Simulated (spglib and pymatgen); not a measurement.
Nb5Si3 structure problem

Data:

```cif
data_Nb10Si6
_chemical_formula_sum 'Nb10 Si6'
_space_group_name_H-M_alt 'P 1'
_space_group_IT_number 1
_cell_length_a 7.57312
_cell_length_b 7.57312
_cell_length_c 7.57312
_cell_angle_alpha 128.323
_cell_angle_beta 128.323
_cell_angle_gamma 76.102
loop_
_space_group_symop_operation_xyz
  'x, y, z'
loop_
_atom_site_label
_atom_site_type_symbol
_atom_site_fract_x
_atom_site_fract_y
_atom_site_fract_z
_atom_site_occupancy
Nb1 Nb 0.01755 0.18481 0.50000 1
Nb2 Nb 0.98245 0.81519 0.50000 1
Nb3 Nb 0.18481 0.68481 0.16726 1
Nb4 Nb 0.81519 0.31519 0.83274 1
Nb5 Nb 0.68481 0.51755 0.50000 1
Nb6 Nb 0.31519 0.48245 0.50000 1
Nb7 Nb 0.51755 0.01755 0.83274 1
Nb8 Nb 0.48245 0.98245 0.16726 1
Nb9 Nb 0.50000 0.50000 0.00000 1
Nb10 Nb 0.00000 0.00000 0.00000 1
Si1 Si 0.12846 0.62846 0.75692 1
Si2 Si 0.87154 0.37154 0.24308 1
Si3 Si 0.62846 0.87154 0.50000 1
Si4 Si 0.37154 0.12846 0.50000 1
Si5 Si 0.75000 0.75000 0.00000 1
Si6 Si 0.25000 0.25000 0.00000 1
```

Find the space group, the conventional cell and the occupied Wyckoff positions.

Tetragonal, point group 4/mmm, Pearson symbol tI32; the primitive cell holds 16 atoms. Sites, in one of the equivalent choices of origin:

Space group I4/mcm (No. 140); a = 6.601 Å, b = 6.601 Å, c = 11.927 Å, α = 90.00°, β = 90.00°, γ = 90.00°

| atom | site | symmetry | x | y | z |
|---|---|---|---|---|---|
| Nb | 16l | ..m | 0.3336 | 0.1664 | 0.1488 |
| Nb | 4c | 4/m.. | 0.0000 | 0.0000 | 0.0000 |
| Si | 8h | m.2m | 0.1285 | 0.3715 | 0.0000 |
| Si | 4a | 422 | 0.0000 | 0.0000 | 0.2500 |

The structure is the DFT-relaxed one (GGA, GGA+U or r2SCAN) of Materials Project entry mp-13686. (spglib and pymatgen; tolerance 0.01 Å.)
